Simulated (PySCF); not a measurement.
BHN, SMILES [B]=N (connectivity only; charge and spin as stated), charge +1, multiplicity 1. Heavy atoms are numbered as in [B:1]=[NH:2]. Hydrogens are named by the atom that carries them.

The structure is a stationary point at ωB97X-D3(BJ)/def2-TZVPD. The spin state was assumed, not searched. The isomer is the one that the SMILES or the coordinates give; other isomers of the formula were not compared.

Method: B3LYP/pcSseg-2 (PySCF).

GIAO shieldings, no solvent; atoms alike by connectivity are averaged. δ = σ(ref) − σ: ¹¹B against BF3 (σ = 86.3 ppm); ¹⁵N against NH3 (σ = 260.3 ppm); ¹H against TMS (σ = 31.68 ppm), references at their B3LYP-D3(BJ)/def2-TZVP geometries, non-relativistic.

Computed chemical shifts:
```csv
nucleus,atoms,count,δ (ppm)
¹¹B,B1,1,1122.0
¹⁵N,N2 (NH),1,-1326.4
¹H,H on N2,1,0.28
```
